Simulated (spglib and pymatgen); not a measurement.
# V6Ga5: a form to analyse

An unreduced description of a crystal follows.

```xyz
22
Lattice="-10.3473 9.0830 4.7948 -1.4542 3.1941 -9.1889 4.2063 -7.2606 0.6659" Properties=species:S:1:pos:R:3 pbc="T T T"
Ga    -1.1680     1.1188    -4.3420
Ga    -7.8633     7.0833    -3.4177
Ga    -5.4643     3.5854    -3.5093
Ga     0.0884    -1.2888    -6.0823
Ga    -3.0126     0.4745     0.2860
Ga     1.7819    -3.7342    -1.9357
Ga     0.1411    -0.9019    -2.1955
Ga    -5.6145     4.0632     2.6499
Ga    -4.8200     4.2373    -0.4714
Ga    -2.4770     3.1394    -6.4884
V     -5.8662     5.8320    -4.7109
V     -3.5114     0.4329     2.9828
V      1.6622    -4.1086     0.5854
V     -0.4409    -0.4783     0.2525
V     -4.8433     2.0814     1.1343
V     -3.6338     1.9785    -4.3575
V      0.9351    -2.5115    -4.0090
V     -4.2385     2.0300    -1.6116
V     -6.8171     5.4886     0.8218
V     -1.5840     1.1142    -1.7639
V     -0.7520     1.1233    -6.9200
V     -6.3416     5.6603    -1.9445
```

### Question
What is the symmetry of this crystal? Give space group, standard cell and sites.

### Answer
Hexagonal, point group 6/mmm, Pearson symbol hP22; the primitive cell holds 22 atoms. Sites, in one of the equivalent choices of origin:

Space group P6₃/mmc (No. 194); a = 8.4174 Å, b = 8.4174 Å, c = 5.0891 Å, α = 90.00°, β = 90.00°, γ = 120.00°

```tsv
atom	site	symmetry	x	y	z
V	6h	mm2	0.1564	0.3128	0.2500
V	6g	.2/m.	0.5000	0.5000	0.5000
Ga	2a	-3m.	0.0000	0.0000	0.0000
Ga	6h	mm2	0.4066	0.2033	0.2500
Ga	2c	-6m2	0.3333	0.6667	0.2500
```

Structure: Materials Project mp-571557, relaxed with DFT. (spglib and pymatgen; tolerance 0.01 Å.)
